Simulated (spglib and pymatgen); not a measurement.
## Rb2MoS4 in Pnma

Space group Pnma (No. 62); a = 9.764 Å, b = 7.061 Å, c = 12.532 Å, α = β = γ = 90.00°

```tsv
atom	site	symmetry	x	y	z
Rb	4c	.m.	0.0382	0.2500	0.1680
Rb	4c	.m.	0.1543	0.7500	0.3948
Mo	4c	.m.	0.2457	0.7500	0.0734
S	8d	1	0.3394	0.0003	0.1444
S	4c	.m.	0.0245	0.7500	0.1053
S	4c	.m.	0.2132	0.2500	0.4018
```

Question: Decompose the zone-centre vibrations into irreducible representations and say which are IR or Raman active.

Answer: Point group mmm, 28 atoms in the primitive cell, 84 modes. Γ = 13Ag + 8B1g + 13B2g + 8B3g + 8Au + 13B1u + 8B2u + 13B3u. Acoustic: B1u + B2u + B3u. IR active: 12B1u + 7B2u + 12B3u. Raman active: 13Ag + 8B1g + 13B2g + 8B3g. Silent: 8Au. (Labels as in phonopy's character tables, standard setting.)

The structure is the DFT-relaxed one (GGA, GGA+U or r2SCAN) of Materials Project entry mp-18612. (spglib and pymatgen; tolerance 0.01 Å.)
